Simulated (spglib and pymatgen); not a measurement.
This cell was written in a non-standard basis with a shifted origin.

```cif
data_Sb4Ta2
_chemical_formula_sum 'Sb4 Ta2'
_space_group_name_H-M_alt 'P 1'
_space_group_IT_number 1
_cell_length_a 10.27535
_cell_length_b 5.46022
_cell_length_c 16.20773
_cell_angle_alpha 32.541
_cell_angle_beta 153.628
_cell_angle_gamma 160.208
loop_
_space_group_symop_operation_xyz
  'x, y, z'
loop_
_atom_site_label
_atom_site_type_symbol
_atom_site_fract_x
_atom_site_fract_y
_atom_site_fract_z
_atom_site_occupancy
Sb1 Sb 0.97370 0.20782 0.32406 1
Sb2 Sb 0.17221 0.20782 0.96967 1
Sb3 Sb 0.34086 0.20782 0.39466 1
Sb4 Sb 0.14235 0.20782 0.74905 1
Ta1 Ta 0.31715 0.20782 0.67037 1
Ta2 Ta 0.99741 0.20782 0.04835 1
```

Problem. Find the space group, the conventional cell and the occupied Wyckoff positions.

Solution. Monoclinic, point group 2/m, Pearson symbol mS12; the primitive cell holds 6 atoms. Sites, in one of the equivalent choices of origin:

Space group C2/m (No. 12); a = 10.275 Å, b = 3.698 Å, c = 8.358 Å, α = γ = 90.00°, β = 120.53°

| atom | site | symmetry | x | y | z |
|---|---|---|---|---|---|
| Ta | 4i | m | 0.1511 | 0.0000 | 0.1890 |
| Sb | 4i | m | 0.1483 | 0.0000 | 0.5353 |
| Sb | 4i | m | 0.4046 | 0.0000 | 0.1103 |

Structure: Materials Project mp-11697, relaxed with DFT. Analysis: spglib and pymatgen, 0.01 Å.
